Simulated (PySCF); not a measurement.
Gas-phase reaction: 2 AlCl3.NH3 + AlH ⇌ 2 AlCl2NH2 + AlHCl2 + H2

Energies from PySCF, thermal terms from the rigid-rotor harmonic-oscillator model, ideal gas at 1 bar. † marks an energy on the PBE0/def2-TZVP geometry and frequencies; other levels use their own. MP2 and CCSD(T) freeze the core. 6-31G* has spherical d functions here. All species are closed-shell singlets. B3LYP is the form with VWN-RPA correlation. Adducts (AlCl3.NH3) have no counterpoise correction, and HF, PBE, BLYP, B3LYP and PBE0 lack dispersion. AlCl2NH2, AlHCl2: computed as isolated molecules; such fragments, hydroxides, amides, oligomers or adducts are transient or little studied in the gas. MP2 isn't extrapolated to the basis-set limit. CCSD(T) isn't extrapolated to the basis-set limit.

| level | ΔH°(298 K), kJ |
|---|---|
| B3LYP/6-31G* | ___ |
| B3LYP/def2-TZVP† | -39 |
| CCSD(T)/def2-SVP† | 29 |
| M06-2X/def2-TZVP† | ___ |
| MP2/def2-TZVPP† | -25 |
| PBE/def2-SVP | ___ |
| PBE/def2-TZVP† | -26 |
| r2SCAN/def2-TZVP† | ___ |
| ωB97M-V/def2-TZVP† | -6 |
| ωB97X-V/def2-TZVP† | -15 |

Complete the blanks.


- B3LYP/6-31G*, ΔH°(298 K), kJ: 12
- M06-2X/def2-TZVP†, ΔH°(298 K), kJ: -12
- PBE/def2-SVP, ΔH°(298 K), kJ: 19
- r2SCAN/def2-TZVP†, ΔH°(298 K), kJ: -36
